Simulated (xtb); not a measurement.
H12CoO6, charge +2, sextet, at a GFN2-xTB geometry of the parent state (such geometries of metal compounds can be far from the true shape) (another spin typed on purpose, not shown lowest); GFN0-xTB (xtb).

Here is a job for xtb.
```
$ xtb mol.xyz --gfn 0 --chrg 2 --uhf 5 --json

# file mol.xyz
19

Co    -0.00000000    -0.00000000     0.00000000
O      1.38170767    -0.75208194    -1.49026384
H      2.30151986    -0.47618715    -1.58208809
H      1.33957051    -1.66960512    -1.78611558
O     -1.39651221     0.82567230     1.43654048
H     -1.17714656     0.86222891     2.37552658
H     -2.35669860     0.75046940     1.38185309
O     -1.39506173     0.40333023    -1.60833987
H     -1.17846182     0.17483789    -2.52049572
H     -1.98870764     1.16261453    -1.64927862
O     -0.83555811    -1.99569659     0.12110904
H     -0.96682501    -2.49262032     0.93746674
H     -1.52802029    -2.28024468    -0.48772681
O      0.91990813     1.95856113    -0.11591796
H      0.60259745     2.68766610     0.43077432
H      1.28121012     2.35421092    -0.91811881
O      1.32551626    -0.43978513     1.65687216
H      1.72950128    -1.29848737     1.83016569
H      1.94146071     0.22511690     1.98803721
```

The log (banner, timings and long lists left out):

```
   ID    Z sym.   atoms
    1   27 Co     1
    2    8 O      2, 5, 8, 11, 14, 17
    3    1 H      3, 4, 6, 7, 9, 10, 12, 13, 15, 16, 18, 19

           -------------------------------------------------
          |                Calculation Setup                |
           -------------------------------------------------

molecular fragmentation (1/2 indicates fragments):
1111111111222222222
# atoms in fragment 1/2:    10     9
 fragment masses (1/2) :      112.98       54.05
CMA distance (Bohr)    :   2.102
constraining FC (au)   :  0.0500

           -------------------------------------------------
          |                 G F N 0 - x T B                 |
           -------------------------------------------------

          ...................................................
          :                      SETUP                      :
          :.................................................:
          :  # basis functions                  58          :
          :  # atomic orbitals                  57          :
          :  # shells                           39          :
          :  # electrons                        55          :
          :  electronic temp.          300.0000000     K    :
          :  accuracy                    1.0000000          :
          :  -> integral cutoff          0.2500000E+02      :
          :  -> integral neglect         0.1000000E-07      :
          ...................................................

         :::::::::::::::::::::::::::::::::::::::::::::::::::::
         ::                     SUMMARY                     ::
         :::::::::::::::::::::::::::::::::::::::::::::::::::::
         :: total energy             -26.205547994932 Eh    ::
         :: gradient norm              0.080574696857 Eh/a0 ::
         :: HOMO-LUMO gap              0.022064119853 eV    ::
         ::.................................................::
         :: H0 energy                -28.823523143444 Eh    ::
         :: repulsion energy           0.207109836140 Eh    ::
         :: electrostat energy         2.415292093627 Eh    ::
         :: -> Gsolv                   0.000000000000 Eh    ::
         ::    -> Gsasa                0.000000000000 Eh    ::
         ::    -> Gshift               0.000000000000 Eh    ::
         :: dispersion energy         -0.004426781254 Eh    ::
         :: short-range corr.          0.000000000000 Eh    ::
         :: add. restraining           0.000000000000 Eh    ::
         :: total charge               2.000000000000 e     ::
         :::::::::::::::::::::::::::::::::::::::::::::::::::::

           -------------------------------------------------
          |                Property Printout                |
           -------------------------------------------------

    * Orbital Energies and Occupations

         #    Occupation            Energy/Eh            Energy/eV
      -------------------------------------------------------------
         1        2.0000           -0.7042628             -19.1640
       ...           ...                  ...                  ...
        18        2.0000           -0.4860014             -13.2248
        19        2.0000           -0.4409202             -11.9980
        20        2.0000           -0.4409202             -11.9980
        21        2.0000           -0.4318829             -11.7521
        22        2.0000           -0.4318829             -11.7521
        23        2.0000           -0.4310104             -11.7284
        24        2.0000           -0.4269625             -11.6182
        25        1.8981           -0.3973616             -10.8128
        26        1.0509           -0.3925148             -10.6809
        27        1.0509           -0.3925148             -10.6809
        28        1.0000           -0.3527478              -9.5988
        29        1.0000           -0.3527478              -9.5988
        30        0.4447           -0.2165752              -5.8933 (HOMO)
        31        0.2544           -0.2157643              -5.8712 (LUMO)
        32        0.2544           -0.2157643              -5.8712
        33        0.0466           -0.2139174              -5.8210
        34                         -0.2003067              -5.4506
        35                         -0.2003067              -5.4506
        36                         -0.1039609              -2.8289
        37                         -0.1003000              -2.7293
        38                         -0.0986695              -2.6849
        39                         -0.0986695              -2.6849
        40                         -0.0850867              -2.3153
        41                         -0.0850867              -2.3153
       ...                                ...                  ...
        57                          0.5653716              15.3845
      -------------------------------------------------------------
                  HL-Gap            0.0008108 Eh            0.0221 eV
             Fermi-level            0.0000000 Eh            0.0000 eV

     #   Z          covCN         q      C6AA      α(0)
     1  27 Co       2.364     1.505   108.532    21.706
     2   8 O        2.004    -0.875    32.475     7.713
     3   1 H        0.805     0.478     0.365     0.949
     4   1 H        0.805     0.480     0.362     0.945
     5   8 O        2.004    -0.875    32.475     7.713
     6   1 H        0.805     0.480     0.362     0.945
     7   1 H        0.805     0.478     0.365     0.949
     8   8 O        2.004    -0.875    32.475     7.713
     9   1 H        0.805     0.480     0.362     0.945
    10   1 H        0.805     0.478     0.365     0.949
    11   8 O        2.004    -0.875    32.475     7.713
    12   1 H        0.805     0.478     0.365     0.949
    13   1 H        0.805     0.480     0.362     0.945
    14   8 O        2.004    -0.875    32.475     7.713
    15   1 H        0.805     0.480     0.362     0.945
    16   1 H        0.805     0.478     0.365     0.949
    17   8 O        2.004    -0.875    32.475     7.713
    18   1 H        0.805     0.478     0.365     0.949
    19   1 H        0.805     0.480     0.362     0.945

 Mol. C6AA /au·bohr⁶  :       2634.421311
 Mol. C8AA /au·bohr⁸  :      74443.061813
 Mol. α(0) /au        :         79.344811

Wiberg/Mayer (AO) data.
largest (>0.10) Wiberg bond orders for each atom

 ---------------------------------------------------------------------------
     #   Z sym  total        # sym  WBO       # sym  WBO       # sym  WBO
 ---------------------------------------------------------------------------
     1  27 Co   2.566 --     8 O    0.399    11 O    0.399    14 O    0.399
                             2 O    0.399     5 O    0.399    17 O    0.399
     2   8 O    2.343 --     3 H    0.948     4 H    0.947     1 Co   0.399
     3   1 H    0.987 --     2 O    0.948
     4   1 H    0.994 --     2 O    0.947
     5   8 O    2.343 --     7 H    0.948     6 H    0.947     1 Co   0.399
     6   1 H    0.994 --     5 O    0.947
     7   1 H    0.987 --     5 O    0.948
     8   8 O    2.343 --    10 H    0.948     9 H    0.947     1 Co   0.399
     9   1 H    0.994 --     8 O    0.947
    10   1 H    0.987 --     8 O    0.948
    11   8 O    2.343 --    12 H    0.948    13 H    0.947     1 Co   0.399
    12   1 H    0.987 --    11 O    0.948
    13   1 H    0.994 --    11 O    0.947
    14   8 O    2.343 --    16 H    0.948    15 H    0.947     1 Co   0.399
    15   1 H    0.994 --    14 O    0.947
    16   1 H    0.987 --    14 O    0.948
    17   8 O    2.343 --    18 H    0.948    19 H    0.947     1 Co   0.399
    18   1 H    0.987 --    17 O    0.948
    19   1 H    0.994 --    17 O    0.947
 ---------------------------------------------------------------------------

Topologies differ in total number of bonds
Writing topology from bond orders to xtbtopo.mol

 dipole moment from electron density (au)
     X       Y       Z
   0.0000   0.0000   0.0000  total (Debye):    0.000

           -------------------------------------------------
          | TOTAL ENERGY              -26.205547994932 Eh   |
          | GRADIENT NORM               0.080574696857 Eh/α |
          | HOMO-LUMO GAP               0.022064119853 eV   |
           -------------------------------------------------

normal termination of xtb
```
